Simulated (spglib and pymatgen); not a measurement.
# NdZnPd: a form to analyse

```cif
data_Nd3Pd3Zn3
_chemical_formula_sum 'Nd3 Zn3 Pd3'
_space_group_name_H-M_alt 'P-62m'
_space_group_IT_number 189
_space_group_name_Hall 'P -6 -2'
_cell_length_a 7.39550
_cell_length_b 7.39550
_cell_length_c 3.96476
_cell_angle_alpha 90.000
_cell_angle_beta 90.000
_cell_angle_gamma 120.000
loop_
_atom_site_label
_atom_site_type_symbol
_atom_site_symmetry_multiplicity
_atom_site_Wyckoff_symbol
_atom_site_fract_x
_atom_site_fract_y
_atom_site_fract_z
_atom_site_occupancy
Nd1 Nd 3 f 0.00000 0.59179 0.00000 1
Zn1 Zn 3 g 0.75820 0.75820 0.50000 1
Pd1 Pd 1 a 0.00000 0.00000 0.00000 1
Pd2 Pd 2 d 0.33333 0.66667 0.50000 1
```

Problem. Compute the powder pattern for Cu Kα radiation (λ = 1.54184 Å).

Solution. Simulated powder pattern, Cu Kα, λ = 1.54184 Å (kinematic, ideal powder, no thermal factors, no anomalous dispersion; the 30 strongest lines at most, above 1 %, up to 2θ = 90°):

```tsv
2θ (°)	I/Imax (%)	hkl
24.07	14	(1 1 -2 0)
27.86	12	(2 0 -2 0)
33.13	96	(1 1 -2 1)
36.05	100	(2 0 -2 1)
37.14	40	(2 1 -3 0)
42.34	34	(3 0 -3 0)
43.82	26	(2 1 -3 1)
45.77	26	(0002)
49.29	7.3	(2 2 -4 0)
51.44	13	(3 1 -4 0)
52.37	3.3	(1 1 -2 2)
54.43	3.6	(2 0 -2 2)
56.79	21	(3 1 -4 1)
60.35	19	(2 1 -3 2)
64.10	19	(3 0 -3 2)
66.95	5.9	(4 1 -5 0)
68.05	27	(3 2 -5 1)
69.52	5.0	(2 2 -4 2)
71.29	10	(3 1 -4 2)
71.59	6.9	(4 1 -5 1)
74.00	5.5	(5 0 -5 0)
76.55	8.2	(1 1 -2 3)
77.43	3.1	(3 3 -6 0)
78.26	9.9	(2 0 -2 3)
78.47	9.5	(5 0 -5 1)
79.13	4.1	(4 2 -6 0)
83.30	3.7	(2 1 -3 3)
83.51	6.2	(4 2 -6 1)
84.89	6.0	(4 1 -5 2)
88.50	2.6	(5 1 -6 1)
```

The structure is the DFT-relaxed one (GGA, GGA+U or r2SCAN) of Materials Project entry mp-1087517. Worked out with spglib and pymatgen to 0.01 Å.
